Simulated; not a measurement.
# What SiPb (model cell, started as CsCl type) distorts into

Which phase does SiPb (model cell, started as CsCl type) fall into along its unstable mode, and how much energy does it gain?

Calculated with an electronic-structure code; DFT LDA, scalar-relativistic, plane waves, PAW.

The structure was built from a prototype and need not be the compound's stable phase.

### Step 1. Set-up

Symmetry: Pm-3m, No. 221, cubic system. The conventional cell has a = 3.546 Å, b = 3.546 Å, c = 3.546 Å, α = 90.00°, β = 90.00°, γ = 90.00°. Pb has 8 Si at 3.07 Å nearest. Nearest to Si lie 8 Pb at 3.07 Å. Farther neighbours are not listed.

### Step 2. Response at finite wavevector

The cell comes from relaxations at this level that are not shown. Stability and thermal properties need the whole zone. Linear response on a 4×4×4 q mesh gives force constants as far as a supercell of that size would.

Contents of input.yaml:

```yaml
crystal:
  lattice:
    - [3.5460626795, 0.0, 0.0]
    - [0.0, 3.5460626795, 0.0]
    - [0.0, 0.0, 3.5460626795]
  atoms:
    - { symbol: Pb, position: [0.0, 0.0, 0.0] }
    - { symbol: Si, position: [0.5, 0.5, 0.5] }
kpoints:
  mp_grid: { grid: [12, 12, 12] }
hamiltonian:
  xc: lda
scf:
  occupations: { method: methfessel_paxton, width: 0.15 }
output:
  eigenvalues: true
phonons:
  method: dfpt
  qmesh: [4, 4, 4]
  temperatures: { t_max: 1000, t_step: 50 }
  qpath:
    path:
      - [[0.0, 0.0, 0.0], [0.0, 0.5, 0.0], [0.5, 0.5, 0.0], [0.0, 0.0, 0.0], [0.5, 0.5, 0.5], [0.0, 0.5, 0.0]]
      - [[0.5, 0.5, 0.5], [0.5, 0.5, 0.0]]
    npoints: 10
```

Run with:

```console
$ dft run input.yaml --threads 4 --pin off --max-ram 7168MiB --backend cpu --events-out ev --progress --plain --runs-dir out
```

Numbers of over 12 decimals in the logs are rounded to 6 here.

The log of the run:

```text
Engine: dft, aarch64-unknown-linux-gnu
Pseudopotentials: kind: paw
Pseudopotential: Pb, paw, valence charge 14, recommended cutoff 420 eV (normal), Pb.paw
Pseudopotential: Si, paw, valence charge 4, recommended cutoff 420 eV (normal), Si.paw
Functional definition: SPW92
  exchange = slater_x
  correlation = pw_c
Crystal: 2 atoms, lattice volume = 44.590 Å³
Basis set: ecut = 420 eV, 895 PW (Γ), exchange–correlation on 48×48×48 points (8 copies of the dense FFT grid, shifted against one another)
Bands: 13, of which v1, the nominal top of the filled ones, is band 9 counted from 1 (8 counted from 0)
Symmetry: 48 space group operations
k-points: 84 of 1728
Non-local potential: Pb, projectors of the file, l = 0: 2, l = 1: 2, l = 2: 2, l = 3: 2
Non-local potential: Si, projectors of the file, l = 0: 2, l = 1: 2, l = 2: 2
PAW form: soft (Blöchl's): semilocal exchange-correlation on the pseudo side does not see the compensation charge
PAW frozen core: Pb, regenerated for the run's functional, and the local potential with it (the file was generated under x = pbe(κ = 0.804, μ = 0.219515), c = pbe(β = 0.066725))
PAW frozen core: Si, regenerated for the run's functional, and the local potential with it (the file was generated under x = pbe(κ = 0.804, μ = 0.219515), c = pbe(β = 0.066725))
PAW one-centre angular grid: Pb, 590 points (default); XC on 64 Gauss nodes
PAW one-centre angular grid: Si, 110 points (default); XC on 64 Gauss nodes
Initial density: superposition of atomic densities (neutral atoms: chi_scale 0, normalization atom), corrected by the library's trained network
Initial wavefunctions: pseudopotential atomic-orbital guess
Functional: x = slater, c = lda
SCF iter   1: F=—  HF=-12209.945016 eV  |F-HF|=—  |Δ(HF+E_count)|=         —  Δρ=4.82e-3  dr2=6.85e-3  ethr=1.77e-3  ⟨swp⟩=7.6  Hψ=15599  notcnv=0  defer=23
automatic band count: the SCF goes on with 17 bands, as 13 were too few: the levels above may hold too much charge
preconditioner: auto → none  [metal: Δε(μ)=0.070 eV  Ē_g=18.591 eV  σ=0.150 eV  W_gap=0.38  n_scr=6 (ndim 8)  ℏωp=23.6 eV  f_vac=0.000  D(μ)=0.96/eV (n_scr^D=6)  sad-step TF]
SCF iter   2: F=—  HF=-12209.943254 eV  |F-HF|=—  |Δ(HF+E_count)|=   1.76e-3  S|Δr|=    0.00e0  Δρ=2.69e-3  dr2=2.39e-3  ethr=3.80e-5  ⟨swp⟩=1.3  Hψ=2127  notcnv=0  defer=23
SCF iter   3: F=—  HF=-12209.942496 eV  |F-HF|=—  |Δ(HF+E_count)|=   7.58e-4  S|Δr|=    0.00e0  Δρ=3.84e-4  dr2=9.82e-5  ethr=1.33e-5  ⟨swp⟩=2.0  Hψ=1966  notcnv=0  defer=23
SCF iter   4: F=—  HF=-12209.942469 eV  |F-HF|=—  |Δ(HF+E_count)|=   2.68e-5  S|Δr|=    0.00e0  Δρ=1.27e-4  dr2=1.65e-5  ethr=5.46e-7  ⟨swp⟩=2.0  Hψ=1507  notcnv=0  defer=23
SCF iter   5: F=—  HF=-12209.942465 eV  |F-HF|=—  |Δ(HF+E_count)|=   3.90e-6  S|Δr|=    0.00e0  Δρ=6.42e-5  dr2=2.42e-6  ethr=9.15e-8  ⟨swp⟩=2.5  Hψ=2034  notcnv=0  defer=23
SCF iter   6: F=—  HF=-12209.942464 eV  |F-HF|=—  |Δ(HF+E_count)|=   1.01e-6  S|Δr|=    0.00e0  Δρ=3.31e-5  dr2=5.76e-7  ethr=1.34e-8  ⟨swp⟩=1.0  Hψ=1246  notcnv=0  defer=23
SCF iter   7: F=—  HF=-12209.942464 eV  |F-HF|=—  |Δ(HF+E_count)|=   5.25e-7  S|Δr|=    0.00e0  Δρ=4.98e-6  dr2=1.27e-8  ethr=3.20e-9  ⟨swp⟩=2.5  Hψ=1875  notcnv=0  defer=23
SCF iter   8: F=—  HF=-12209.942464 eV  |F-HF|=—  |Δ(HF+E_count)|=   5.98e-9  S|Δr|=    0.00e0  Δρ=2.60e-7  dr2=3.87e-11  ethr=7.05e-11  ⟨swp⟩=2.1  Hψ=1985  notcnv=0  defer=23
SCF iter   9: F=-12209.942464 eV  HF=-12209.942464 eV  |F-HF|=1.82e-12  |Δ(HF+E_count)|=  1.27e-11  S|Δr|=    0.00e0  Δρ=9.79e-9  dr2=6.17e-14  ethr=1.00e-12  ⟨swp⟩=10.3  Hψ=7698  notcnv=0
SCF 1 converged in 9 iterations: F = -12209.942464 eV  dr2 = 6.17e-14
  greatest PAW one-centre occupation: 0.979 electrons in one spin orbital (limit 2), on the Pb atom at site 0 (counted from 0), in its partial waves of l = 2
Initial density: read from a saved state, or passed on in memory by an earlier SCF of this step, an earlier step, the calling program or the single point that the run made first
iter 1 solved again at ethr=2.12e-7 eV; its pass at ethr=3.10e-3 eV (dr2=3.82e-5 eV) is discarded
SCF iter   1: F=—  HF=-12209.942465 eV  |F-HF|=—  |Δ(HF+E_count)|=         —  Δρ=3.46e-7  dr2=2.59e-11  ethr=2.12e-7  ⟨swp⟩=3.6  Hψ=10088  notcnv=0
eigensolver tolerance schedule: the retry pair's looser diagonalisation over-reported the residual by 1472416.46 of it (diagonalisation noise at an unbounded share of the residual, at the tolerance the schedule requests for it); recorded, not acted on — ethr = c·dr2/N_el stays at c = 1.0e-1
preconditioner: auto → none  [metal: Δε(μ)=0.064 eV  Ē_g=15.134 eV  σ=0.150 eV  W_gap=0.35  n_scr=6 (ndim 8)  ℏωp=23.6 eV  f_vac=0.000  D(μ)=0.95/eV (n_scr^D=6)]
SCF iter   2: F=—  HF=-12209.942464 eV  |F-HF|=—  |Δ(HF+E_count)|=   1.60e-6  S|Δr|=    0.00e0  Δρ=2.50e-7  dr2=1.56e-11  ethr=1.00e-12  ⟨swp⟩=3.3  Hψ=2423  notcnv=0
SCF iter   3: F=-12209.942464 eV  HF=-12209.942464 eV  |F-HF|=3.64e-12  |Δ(HF+E_count)|=  9.09e-12  S|Δr|=    0.00e0  Δρ=1.44e-7  dr2=4.65e-12  ethr=1.00e-12  ⟨swp⟩=3.7  Hψ=3619  notcnv=0
SCF 2 converged in 3 iterations: F = -12209.942464 eV  dr2 = 4.65e-12
phonons: the bands overlap, so this run is a metal and interpolates without the dipole-dipole term. If the crystal is really an insulator or semiconductor, its LO-TO splitting is missing
NSCF: frozen V_eff on 84 k-points
NSCF: frozen V_eff on 196 k-points
DFPT response loops at q = (0, 0, 0) (fractional): preconditioner auto → Kerker (q_TF=auto, 2.345 Å⁻¹) (partly filled bands, converged f_vac=0.000); β = 1.00, the filter's whole step (`scf.mixing.beta` (0.50) is not read by the response loops under this deck's `scf.mixing.preconditioner`; to damp them name `kerker` or `kerker_dos`, under which they read `scf.mixing.beta`, and type it under 1.00, their step now; both keys bind the ground state too); Broyden in place of MSR1
NSCF: frozen V_eff on 1176 k-points
DFPT response loops at q = (0, 0, 0.25) (fractional): mixed as the last ones told, above
NSCF: frozen V_eff on 686 k-points
DFPT response loops at q = (0, 0, -0.5) (fractional): mixed as the last ones told, above
NSCF: frozen V_eff on 2016 k-points
DFPT response loops at q = (0, 0.25, 0.25) (fractional): mixed as the last ones told, above
NSCF: frozen V_eff on 1176 k-points
DFPT response loops at q = (0, 0.25, -0.5) (fractional): mixed as the last ones told, above
NSCF: frozen V_eff on 686 k-points
DFPT response loops at q = (0, -0.5, -0.5) (fractional): mixed as the last ones told, above
NSCF: frozen V_eff on 1872 k-points
DFPT response loops at q = (0.25, 0.25, 0.25) (fractional): mixed as the last ones told, above
NSCF: frozen V_eff on 2016 k-points
DFPT response loops at q = (0.25, 0.25, -0.5) (fractional): mixed as the last ones told, above
NSCF: frozen V_eff on 1176 k-points
DFPT response loops at q = (0.25, -0.5, -0.5) (fractional): mixed as the last ones told, above
NSCF: frozen V_eff on 392 k-points
DFPT response loops at q = (-0.5, -0.5, -0.5) (fractional): mixed as the last ones told, above
SCF converged after 9 iterations
Stability not checked: this state was not tested for a lower state beside it, because cold or Methfessel-Paxton smearing, or corrected tetrahedra, fill the levels in a way that the test cannot read (fill_not_monotonic; see scf.lower_state_search)
Free energy (F): -12209.942464 eV
Harris-Foulkes:  -12209.942464 eV  (|F-HF|=1.82e-12)
Internal energy: -12209.944051 eV  (E = F + TS)
E sigma→0 (E₀):  -12209.942860 eV
Entropy (-TS):   0.001587 eV (0.793 meV/atom)
Fermi energy:    10.644104 eV
--- Per-component energies (eV) ---
  E_band       = -18.185118
  E_kinetic    = 329.279510
  E_local      = -1100.132684  (includes V_loc(G=0)·N_el)
  E_nonlocal   = 381.171846
  E_hartree    = 446.229674
  E_xc         = -274.178150
  E_vxc        = -180.891255  (∫ρ·V_xc dr)
  E_paw        = -10588.676948  (= ΣΔE_a)
  E_vpaw       = -340.071932  (= ΣTr[D̂ρ^β])
  E_aug_tail   = 0.000052  (compensation charges beyond the density's cutoff)
  E_ewald      = -1403.643969
  E_core_change = 0.006617  (= ΣΔE_core)
  E_smearing   = 0.001587  (= −TS)
  E_closure    = -0.000000  (closes the sum)
  Σ components = -12209.942464   (vs F -12209.942464, Δ=0.00e0)
--- Band table (eV; the first three rows and the last of 84) ---
  k-point 0: bands = [... 5 lower, -1.9803, 7.7691, 10.0589, 10.0589, 10.0589, 14.7231, 14.7231, 19.4898, ... 4 higher]
  k-point 1: bands = [... 5 lower, -1.8946, 7.2796, 10.1525, 10.1525, 10.1730, 14.7685, 15.2667, 19.0164, ... 4 higher]
  k-point 2: bands = [... 5 lower, -1.6369, 6.1738, 10.4302, 10.4302, 10.4371, 14.9016, 16.4622, 17.9937, ... 4 higher]
  k-point 83: bands = [... 5 lower, 4.3415, 5.2458, 8.9111, 8.9111, 8.9111, 9.1991, 9.1991, 9.1991, ... 4 higher]
--- Phonons (Γ-DFPT): 2 representative perturbations + reference (Σ response iterations 6) ---
  ASR residual: 5.486e-6 → 0.000e0 eV/Å²; symmetrization residual: 6.239e-6 eV/Å²
  ASR residual per site (eV/Å²): 5.49e-6 3.28e-7
  Γ frequencies (cm⁻¹): 0.00 0.00 0.00 127.04 127.04 127.04
--- Phonons (arbitrary-q DFPT): 10 irreducible q on the 4×4×4 mesh ---
  q = [0.0000, 0.0000, 0.0000] (star 1, of the zone-centre solve; hermiticity 8.50e-6, symmetrization 9.33e-12): -0.00 0.00 0.00 127.04 127.04 127.04
  q = [0.0000, 0.0000, 0.2500] (star 6, 4 solved perturbations in 1848 linear systems a pass and spin channel, the states on 588 of 1728 k-point pairs; hermiticity 1.23e-6, symmetrization 5.00e-12): 28.06 28.06 61.05 113.57 113.57 128.07
  q = [0.0000, 0.0000, -0.5000] (star 3, 4 solved perturbations in 1078 linear systems a pass and spin channel, the states on 343 of 1728 k-point pairs; hermiticity 1.34e-8, symmetrization 7.08e-9): 49.52 49.52 77.12 91.85 134.25 134.25
  q = [0.0000, 0.2500, 0.2500] (star 12, 4 solved perturbations in 3108 linear systems a pass and spin channel, the states on 1008 of 1728 k-point pairs; hermiticity 5.51e-6, symmetrization 1.50e-12): -16.47 33.74 50.52 109.70 113.28 126.27
  q = [0.0000, 0.2500, -0.5000] (star 12, 6 solved perturbations on 588 of 1728 k-point pairs; hermiticity 1.68e-6, symmetrization 7.73e-10): -26.44 37.32 45.29 99.07 109.91 124.79
  q = [0.0000, -0.5000, -0.5000] (star 3, 4 solved perturbations in 1078 linear systems a pass and spin channel, the states on 343 of 1728 k-point pairs; hermiticity 3.67e-6, symmetrization 1.52e-12): -49.04 -49.04 -3.54 37.79 106.75 106.75
  q = [0.2500, 0.2500, 0.2500] (star 8, 2 solved perturbations on 936 of 1728 k-point pairs; hermiticity 3.31e-6, symmetrization 2.54e-12): -28.44 44.37 44.37 112.67 112.67 122.17
  q = [0.2500, 0.2500, -0.5000] (star 12, 4 solved perturbations in 3108 linear systems a pass and spin channel, the states on 1008 of 1728 k-point pairs; hermiticity 1.43e-6, symmetrization 2.07e-8): -29.74 12.24 65.37 98.04 112.91 114.81
  q = [0.2500, -0.5000, -0.5000] (star 6, 4 solved perturbations in 1848 linear systems a pass and spin channel, the states on 588 of 1728 k-point pairs; hermiticity 1.54e-6, symmetrization 3.21e-9): 40.05 40.05 52.85 62.50 123.72 123.72
  q = [-0.5000, -0.5000, -0.5000] (star 1, 2 solved perturbations on 196 of 1728 k-point pairs; hermiticity 3.97e-10, symmetrization 1.99e-10): 87.64 87.64 87.64 170.66 170.66 170.66
  sum rule: each row above includes the acoustic sum rule's correction from the zone centre's row sums; it moved no ω² by more than (0.08 cm⁻¹)²
  mesh force constants: q→R imaginary residual 2.54e-18; ASR residual 5.486e-6 → 0.000e0 eV/Å²; symmetrization residual 3.553e-15 eV/Å²
  interpolated dispersion: 62 rows × 6 modes
  density of states and harmonic sums: on the 20×20×20 q-mesh, interpolated from the force constants of a 4×4×4 supercell (no non-analytic term)
  largest difference from the sums on the solved wave vectors: F 4.32e-2 eV, S 5.18e-5 and C_V 8.56e-6 eV/K
  zero-point energy: 0.026674 eV/cell   skipped modes (ω ≤ 0): 223, of them read as no rigid motion or as one in doubt: 220 (7.754e-1 modes/cell left out, lowest -49.04 cm⁻¹)   left out of the sums: 1.29e-1 of the cell's modes: C_V's classical limit lies that fraction below 3 k_B per atom; for a crystal, a wire or a layer, F and S can be off by more, and a phonons.interpolated_qmesh denser along its periods is the remedy for the sampling
```

Wall time 3.4 min (4 threads of Arm Neoverse V1, shared host); peak memory 1.8 GiB.

Numbers from this step:

```yaml
volume_per_atom: 22.30 Å³
gap_on_the_k_mesh: 0 eV
sum_rule_residual_before_enforcement: 5.49e-6 eV/Å²
lowest_frequency_on_the_path: -49.04 cm⁻¹
point_group: m-3m
highest_frequency_on_the_path_or_at_a_solved_wavevector: 170.7 cm⁻¹
highest_optical_mode_at_the_zone_centre_no_lo_to_term: 127.0 cm⁻¹
lowest_optical_zone_centre_mode: 127.0 cm⁻¹
lowest_mode_on_the_q_mesh_acoustic_modes_at_gamma_apart: -49.04 cm⁻¹
```

Frequencies (cm⁻¹) solved at each irreducible wavevector; negative means imaginary. Frequencies by wavevector, by row:

```tsv
q in reciprocal lattice units	star	mode 1	mode 2	mode 3	mode 4	mode 5	mode 6
0 0 0	1	0	0	0	127	127	127
0 0 0.25	6	28.1	28.1	61	113.6	113.6	128.1
0 0 -0.5	3	49.5	49.5	77.1	91.8	134.2	134.2
0 0.25 0.25	12	-16.5	33.7	50.5	109.7	113.3	126.3
0 0.25 -0.5	12	-26.4	37.3	45.3	99.1	109.9	124.8
0 -0.5 -0.5	3	-49	-49	-3.5	37.8	106.8	106.8
0.25 0.25 0.25	8	-28.4	44.4	44.4	112.7	112.7	122.2
0.25 0.25 -0.5	12	-29.7	12.2	65.4	98	112.9	114.8
0.25 -0.5 -0.5	6	40	40	52.9	62.5	123.7	123.7
-0.5 -0.5 -0.5	1	87.6	87.6	87.6	170.7	170.7	170.7
```

Interpolated from a 4×4×4 q mesh. Phonon branches along the path, in cm⁻¹:

```tsv
point	branch 1	branch 2	branch 3	branch 4	branch 5	branch 6
Γ	0	0	0	127	127	127
halfway	28	28	61	114	114	128
X	50	50	77	92	134	134
halfway	-26	37	45	99	110	125
M	-49	-49	-4	38	107	107
halfway	-16	34	50	110	113	126
Γ	0	0	0	127	127	127
halfway	-28	44	44	113	113	122
R	88	88	88	171	171	171
halfway	-30	12	65	98	113	115
X	50	50	77	92	134	134
jump to R	88	88	88	171	171	171
halfway	40	40	53	62	124	124
M	-49	-49	-4	38	107	107
```

The phonon branches as a text plot (rows in cm⁻¹):

```
    166 |                                     ***         *
    157 |                                    *
    148 |                                        *         *
    139 |       *                           *    *       *  *
    130 |****  * ***         *******        *     *   ***  *
    120 | ** **   * *     ***  *** *********       * * *     *
    111 |   * *    *************        ****      *****       ***
    102 |         *        **                      *** *
     93 |      ***                                      **  *
     84 |           *     *                  *****        *
     75 |     ****   *                      *    **     ** *
     65 |   **    *      *                 *       *** *    **
     56 |          *  *       **         ** *     *   **    **
     47 |      ****     *    *      *** *         *     **
     38 |  * **    *   *   ***  *                       *    *
     29 | * *       **    *   *    *   *           * *        * *
     20 |*        *   *  *     * *                     *       *
     11 |  *            * *     *    **             *          **
      1 |**                      **
     -8 |          *   *       **  **                 *
    -17 |            *     ****                    * *        *
    -26 |                 *             *  *        *
    -35 |           * *  *                                    *
    -44 |            ****                **                    **
         Γ      X      M          Γ            R        X|R     M
```

Symmetry leaves 10 wavevectors to solve. The lowest mode among them, the acoustic zeros apart, lies at q = (0, -0.5, -0.5) and is imaginary, 49.0i cm⁻¹, so the energy falls along it.

### Step 3. The mode frozen in, largest atomic shift 0 Å

The mode followed lies at q = (0, -0.5, -0.5) with frequency 49.0i cm⁻¹ and is 2-fold degenerate, the softest among the wavevectors solved. At small amplitude the distorted cell has space group no. 10 by a symmetry search on the positions. The undistorted cell that holds it gives the zero of energy on the same k mesh.

System of this step: SiPb (model cell, started as CsCl type). It takes space group Pm-3m (No. 221, cubic). The conventional cell has a = 3.546 Å, b = 3.546 Å, c = 3.546 Å, α = 90.00°, β = 90.00°, γ = 90.00°. Nearest to Pb lie 8 Si at 3.07 Å. Si has 8 Pb at 3.07 Å nearest. Farther neighbours are not listed.

Contents of input.yaml:

```yaml
crystal:
  lattice:
    - [-3.5460626795, 0.0, 0.0]
    - [0.0, -3.5460626795, -3.5460626795]
    - [0.0, -3.5460626795, 3.5460626795]
  atoms:
    - { symbol: Pb, position: [1.0, 0.5, 0.5] }
    - { symbol: Pb, position: [1.0, 1.0, 1.0] }
    - { symbol: Si, position: [0.5, 0.0, 0.5] }
    - { symbol: Si, position: [0.5, 0.5, 0.0] }
kpoints:
  mp_grid: { grid: [10, 8, 8] }
hamiltonian:
  xc: lda
scf:
  occupations: { method: methfessel_paxton, width: 0.15 }
output:
  forces: true
  stress: true
  eigenvalues: true
```

The log of the run:

```text
[...]
Crystal: 4 atoms, lattice volume = 89.180 Å³
Basis set: ecut = 420 eV, 1767 PW (Γ)
Bands: 22, of which v1, the nominal top of the filled ones, is band 18 counted from 1 (17 counted from 0)
Symmetry: 32 space group operations
[...]
k-points: 90 of 640
[...]
k-point 0: bands = [... 14 lower, 5.7054, 7.7731, 10.0605, 10.0611, 10.0611, 13.2839, 14.7225, 14.7245, ... 4 higher]
  k-point 1: bands = [... 14 lower, 6.6327, 7.2867, 9.7139, 10.1656, 10.5718, 13.2253, 14.9268, 15.1920, ... 4 higher]
  k-point 2: bands = [... 14 lower, 6.4133, 8.2813, 8.9440, 10.4755, 11.4872, 12.9344, 15.1271, 15.5322, ... 4 higher]
  k-point 89: bands = [... 14 lower, 5.7044, 5.7044, 5.7047, 5.7047, 13.2852, 13.2852, 16.2989, 16.2989, ... 4 higher]
[key lines of the parts left out:]
SCF converged after 7 iterations
Free energy (F): -24419.858818 eV
Fermi energy:    10.529560 eV
P = ⅓ Tr σ = 0.4644 GPa (4.644 kbar)
```

Wall time 3.7 s (4 threads); peak memory 0.46 GiB.

Numbers from this step:

```
pressure                         : 0.4644 GPa
energy from the undistorted cell : 0 meV/atom
```

The run ends at a pressure of 0.46 GPa.

### Step 4. The mode frozen in, largest atomic shift 0.45 Å

The atoms are moved along the unstable eigenvector, the largest shift by 0.45 Å, with the cell fixed.

input.yaml, the sections that differ from step 3:

```yaml
crystal:
  lattice:
    - [-3.5460626795, 0.0, 0.0]
    - [0.0, -3.5460626795, -3.5460626795]
    - [0.0, -3.5460626795, 3.5460626795]
  atoms:
    - { symbol: Pb, position: [1.0, 0.4720402339, 0.4891639912] }
    - { symbol: Pb, position: [1.0, 1.0279597661, 1.0108360088] }
    - { symbol: Si, position: [0.5, -0.0836689494, 0.5324265042] }
    - { symbol: Si, position: [0.5, 0.5836689494, -0.0324265042] }
# kpoints, hamiltonian, scf, output: as in step 3
```

The log of the run:

```text
[...]
Crystal: 4 atoms, lattice volume = 89.180 Å³
Basis set: ecut = 420 eV, 1767 PW (Γ)
Bands: 22, of which v1, the nominal top of the filled ones, is band 18 counted from 1 (17 counted from 0)
Symmetry: 4 space group operations
[...]
k-points: 204 of 640
[...]
--- Band table (eV; the first three rows and the last of 204) ---
  k-point 0: bands = [... 14 lower, 5.8348, 8.4323, 9.8937, 10.0708, 10.6453, 13.1157, 13.6100, 14.3414]
  k-point 1: bands = [... 14 lower, 6.6054, 7.9487, 9.6657, 9.9928, 11.1025, 13.4679, 13.5681, 14.6141]
  k-point 2: bands = [... 14 lower, 7.1013, 8.2043, 8.7783, 10.2828, 11.9666, 12.9891, 14.2408, 15.2994]
  k-point 203: bands = [... 14 lower, 5.6575, 5.9325, 5.9408, 6.5050, 13.4086, 14.2730, 14.5845, 16.0476]
[key lines of the parts left out:]
SCF converged after 6 iterations
Free energy (F): -24419.929688 eV
Fermi energy:    10.505895 eV
P = ⅓ Tr σ = 2.0702 GPa (20.702 kbar)
```

Run time: 5.9 s. Hardware: 4 threads; peak memory 0.57 GiB; 22 s of CPU time.

Numbers from this step:

- pressure: 2.070 GPa
- energy from the undistorted cell: -17.86 meV/atom

The energy, extrapolated to zero smearing, is -17.86 meV/atom against the undistorted cell.

The run ends at a pressure of 2.07 GPa, with forces up to 0.39 eV/Å.

[end of part 1 of 3]

[Logs are printed without paths, hosts, clocks, repeated set-up lines and the standing remarks that a program may print on its own settings, such as how far it seeks lower states.]

[Hosts, paths, dates, database ids (printed as entryN), source tags and the programs' standing remarks are cut or masked in the printed files.]
